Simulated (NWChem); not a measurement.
Molecule: C$_{4}$H$_{2}$N$_{2}$S; SMILES N#Cc1cncs1

Program: NWChem. Structure relaxed at the PBE0/def2-SVP level. Level PBE/def2-SVP: single points from the atomic guess with DIIS by default; each run changes one setting, and all converged runs end within 0.3 mHa of each other. NWChem's automatic level shift, which a small gap switches on, acted in some of these runs.

Q: Which setting needs the most SCF iterations, or fails (DIIS on 20 Fock matrices; no DIIS, 40 % damping; defaults; occupation smearing of 0.005 Ha; core-Hamiltonian guess; no level shifting)?

A: no DIIS, 40 % damping, which doesn't converge.
```
setting                                SCF iterations
-------------------------------  --------------------
defaults                                           11
no level shifting                                  11
occupation smearing of 0.005 Ha                    11
core-Hamiltonian guess                             17
DIIS on 20 Fock matrices                           10
no DIIS, 40 % damping            not converged in 200
```
